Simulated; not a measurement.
Input and output of a self-consistent single point for a (111) slab of SrCl2 (cut from a parent of space group no. 225; 6 atoms in the cell) (unnamed code).

Computed with PBE (plane waves, PAW; the unnamed code).

```
SrCl2
1.0
    4.96028     0.00000     0.00000
    2.48014     4.29573     0.00000
    0.00000     0.00000    20.07509
Cl Sr
4 2
Cartesian
  0.00000   0.00000   7.00000
  4.96029   2.86382   9.02500
  2.48014   1.43191  11.05009
  0.00000   0.00000  13.07508
  2.48014   1.43191   8.01249
  4.96029   2.86382  12.06260
```

Reference input (self-consistent single point, DFT, PBE, plane waves, default PAW files): basis.ecutwfc = 420 eV; kpoints.mp_grid.grid = 5 5 1; hamiltonian.xc = pbe; hamiltonian.pseudopotentials = {kind: paw} (the program's default PAW files); scf.occupations.method = fermi_dirac; scf.occupations.width = 0.01 eV. This run's input differs from it in these lines:

Input for the unnamed code:
```diff
@@ -16,3 +16,3 @@
   mp_grid:
-    grid: [5, 5, 1]
+    grid: [8, 8, 1]
 hamiltonian:
```

Log, with long lists cut:

```
SCF iter   1: F=—  HF=-11420.996159 eV  |F-HF|=—  |Δ(HF+E_count)|=         —  Δρ=3.92e-4  dr2=9.11e-4  ethr=1.77e-3  ⟨swp⟩=15.1  Hψ=2320  notcnv=0
all-band conjugate gradients solve this SCF's bands
preconditioner: auto → Resta (q_TF=auto, 1.895 Å⁻¹)
SCF iter   2: F=—  HF=-11420.997610 eV  |F-HF|=—  |Δ(HF+E_count)|=   1.45e-3  Δρ=1.87e-4  dr2=1.40e-4  ethr=1.90e-6  ⟨swp⟩=4.4  Hψ=919  notcnv=0  defer=11
   [... lines left out ...]
SCF iter   4: F=—  HF=-11420.997981 eV  |F-HF|=—  |Δ(HF+E_count)|=   1.18e-4  Δρ=1.53e-5  dr2=1.10e-6  ethr=2.43e-8  ⟨swp⟩=2.9  Hψ=572  notcnv=0  defer=11
iter 5 did not close the SCF: its close was put off for the readings that it lacked (scf_convergence_deferred on its scf_iter line)
SCF iter   5: F=-11420.997983 eV  HF=-11420.997983 eV  |F-HF|=1.58e-7  |Δ(HF+E_count)|=   2.16e-6  Δρ=4.03e-6  dr2=4.85e-8  ethr=2.28e-9  ⟨swp⟩=2.2  Hψ=449  notcnv=0  defer=11
SCF iter   6: F=-11420.997983 eV  HF=-11420.997983 eV  |F-HF|=2.39e-8  |Δ(HF+E_count)|=   1.61e-7  Δρ=9.60e-7  dr2=2.75e-9  ethr=1.01e-10  ⟨swp⟩=11.6  Hψ=1635  notcnv=0
SCF 1 converged in 6 iterations: F = -11420.997983 eV  dr2 = 2.75e-9
Free energy (F): -11420.997983 eV
Internal energy: -11420.997983 eV  (E = F + TS)
E sigma→0 (E₀):  -11420.997983 eV
Fermi energy:    -0.426287 eV
--- Forces (eV/Å), atoms counted from 1 ---
  atom   1  Cl    -0.00000000     0.00000000    -0.21197994
  atom   2  Cl     0.00000000    -0.00000000     0.05482027
  atom   3  Cl    -0.00000000     0.00000000    -0.05482027
  atom   4  Cl     0.00000000    -0.00000000     0.21197994
  atom   5  Sr     0.00000000    -0.00000000     0.22616941
  atom   6  Sr    -0.00000000     0.00000000    -0.22616941
--- Stress (GPa, compression-positive) ---
       -0.743993       0.000000      -0.000000
        0.000000      -0.743993      -0.000000
       -0.000000       0.000000       0.097660
  P = ⅓ Tr σ = -0.4634 GPa (-4.634 kbar)
  The stress holds the Pulay correction. Without it, at fixed plane waves, as pw.x and ABINIT print it: P = -0.4642 GPa
```

The run converged in 6 iterations. Against the reference run the free energy is nearly the same (within 1 meV/atom), the largest force stays at 0.226 eV/Å and the gap on the mesh goes from 5.093 to 5.082 eV.

The starting cell has typed, rounded lattice constants, without a prior relaxation at this level. The slab is cut from that crystal, and its faces are unrelaxed. Its lattice was rescaled by up to half a per cent. Spin polarisation is off, though cut faces can carry moments; a gap of a slab can lie between surface states.
